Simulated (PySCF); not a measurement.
Gas-phase reaction: CH3GeH3 + 2 CH2Cl2 ⇌ GeH3Cl + 3 HCl + C3H4 (allene)

Method: PySCF energies (xtb for GFN2) plus ideal-gas RRHO corrections (1 bar). † marks an energy on the PBE0/def2-TZVP geometry and frequencies; other levels use their own. MP2 and CCSD(T) freeze the core. All species are closed-shell singlets. Ge: all electrons, no relativistic terms. MP2 isn't extrapolated to the basis-set limit; its ΔH°(298 K) is -9.4 kJ in def2-SVP and 12.3 kJ in def2-TZVPP. CCSD(T) isn't extrapolated to the basis-set limit; its ΔH°(298 K) is -27.4 kJ in def2-SVP and -5.6 kJ in def2-TZVPP. The harmonic model lacks anharmonicity and excited electronic states, which grow with temperature; levels with a mode under 35 cm⁻¹ are left out. Internal rotation in CH3GeH3 is treated as a harmonic vibration of one conformer, which makes the entropy rough.

| level | ΔE electronic, kJ | ΔH°(298 K), kJ | ΔS°(298 K), J/K | ΔG°(1200 K), kJ |
|---|---|---|---|---|
| BLYP/def2-TZVP† | -4 | -39 | 258 | -356 |
| CCSD(T)/def2-TZVPP† | 30 | -6 | 258 | -323 |
| GFN2-xTB | 52 | 14 | 256 | -301 |
| MP2/def2-SVP† | 26 | -9 | 258 | -327 |
| PBE0/def2-SVP† | 57 | 22 | 258 | -296 |
| r2SCAN/def2-TZVP† | 48 | 13 | 258 | -305 |
| ωB97M-V/def2-TZVP† | 47 | 12 | 258 | -306 |
| ωB97X-V/def2-TZVP† | 66 | 30 | 258 | -287 |
ΔH° is lowest at BLYP/def2-TZVP† and highest at ωB97X-V/def2-TZVP†. No reference value is set beside these.
